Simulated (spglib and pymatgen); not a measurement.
```cif
data_Nb4O16Tb4
_chemical_formula_sum 'Tb4 Nb4 O16'
_space_group_name_H-M_alt 'C2/c'
_space_group_IT_number 15
_space_group_name_Hall '-C 2yc'
_cell_length_a 7.12320
_cell_length_b 11.04316
_cell_length_c 5.12268
_cell_angle_alpha 90.000
_cell_angle_beta 131.772
_cell_angle_gamma 90.000
loop_
_atom_site_label
_atom_site_type_symbol
_atom_site_symmetry_multiplicity
_atom_site_Wyckoff_symbol
_atom_site_fract_x
_atom_site_fract_y
_atom_site_fract_z
_atom_site_occupancy
Tb1 Tb 4 e 0.00000 0.12857 0.25000 1
Nb1 Nb 4 e 0.00000 0.60774 0.25000 1
O1 O 8 f 0.33872 0.21135 0.33799 1
O2 O 8 f 0.24757 0.46824 0.20488 1
```

### Question
What layers does a cut along (110) meet, and what is the surface unit cell?

### Answer
Surface mesh 5.123 Å × 6.571 Å, angle 111.2°, area 31.39 Å². The stacking repeats (up to a lateral shift) every 4.787 Å. Layers (atoms within 0.1 Å grouped), per mesh:

| layer | height (Å) | atoms | formal charge | gap to next (Å) |
|---|---|---|---|---|
| 1 | 0.00 | O Tb | +1 | 0.44 |
| 2 | 0.45 | O | -2 | 0.30 |
| 3 | 0.75 | O | -2 | 0.52 |
| 4 | 1.27 | Nb | +5 | 0.28 |
| 5 | 1.54 | O | -2 | 0.48 |
| 6 | 2.02 | O | -2 | 0.28 |
| 7 | 2.30 | Nb | +5 | 0.52 |
| 8 | 2.82 | O | -2 | 0.30 |
| 9 | 3.12 | O | -2 | 0.44 |
| 10 | 3.56 | Tb O | +1 | 1.23 |

With formal charges Tb +3, Nb +5, O -2: the layers are charged, but a repeat unit that starts at layer 1 has no dipole, Tasker type II (non-polar for that cut).

The structure is the DFT-relaxed one (GGA, GGA+U or r2SCAN) of Materials Project entry mp-12647. (spglib and pymatgen; tolerance 0.01 Å.)
